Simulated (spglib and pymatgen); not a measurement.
LuTc2 in P6₃/mmc

Space group P6₃/mmc (No. 194); a = b = 5.292 Å, c = 8.722 Å, α = β = 90.00°, γ = 120.00°

```csv
atom,site,symmetry,x,y,z
Lu,4f,3m.,0.3333,0.6667,0.0630
Tc,2a,-3m.,0.0000,0.0000,0.0000
Tc,6h,mm2,0.3444,0.1722,0.2500
```

All Tc atoms are moved by 0.15 Å along [111], the rest is kept.

### Question
Which space group has the crystal after this change?

### Answer
Monoclinic, point group m (order 2, from 24), Pearson symbol mS24. (No energy is implied.) Sites in one of the equivalent settings:

Space group Cc (No. 9); a = 5.292 Å, b = 9.165 Å, c = 8.722 Å, α = 90.00°, β = 90.00°, γ = 90.00°

```
atom  site  symmetry       x       y       z
----  ----  --------  ------  ------  ------
Lu      4a         1  0.0000  0.6667  0.4370
Lu      4a         1  0.0000  0.6667  0.0630
Tc      4a         1  0.0147  0.0000  0.0147
Tc      4a         1  0.0147  0.1722  0.2647
Tc      4a         1  0.2564  0.4139  0.2647
Tc      4a         1  0.2730  0.0861  0.7647
```

The structure is the DFT-relaxed one (GGA, GGA+U or r2SCAN) of Materials Project entry mp-1095487. Worked out with spglib and pymatgen to 0.01 Å.
